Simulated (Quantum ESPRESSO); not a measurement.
```xyz
10
Lattice="0.0000 6.0130 6.0130 6.0130 0.0000 6.0130 6.0130 6.0130 0.0000" Properties=species:S:1:pos:R:3 pbc="T T T"
Cs     9.0195     9.0195     9.0195
Cs     3.0065     3.0065     3.0065
Na     6.0130     6.0130     6.0130
Sc     0.0000     0.0000     0.0000
I      2.8907     6.0130     6.0130
I      9.1354     6.0130     6.0130
I      6.0130     2.8907     6.0130
I      6.0130     9.1354     6.0130
I      6.0130     6.0130     2.8907
I      6.0130     6.0130     9.1354
```
The geometry is a computed Materials Project entry, not a measured one. It is Cs2NaScI6 in Fm-3m; whether this form has been observed was not checked. Stability against distortions was not tested. The run has no spin polarisation.

A lattice sum over point charges, one formal value an element (Cs +1, Na +1, Sc +3, I -1), with no Sternheimer factor, costs far less than a self-consistent run. Taken along the main axis of each site's self-consistent tensor, it gives:

```tsv
site	V along that axis, point charges (a.u.)
I (atoms 5, 6, 7, 8, 9, 10)	0.032
```

How do the values of the PAW reconstruction of the field gradient on a scalar-relativistic PBE ground state (a modified build of Quantum ESPRESSO, JTH datasets) compare?


```tsv
site	Vzz, PAW (a.u.)	PAW over point charges
I	2.272	71
```
  Cores are frozen. I had no test against all-electron runs. Spin–orbit coupling is left out, a limit on I.
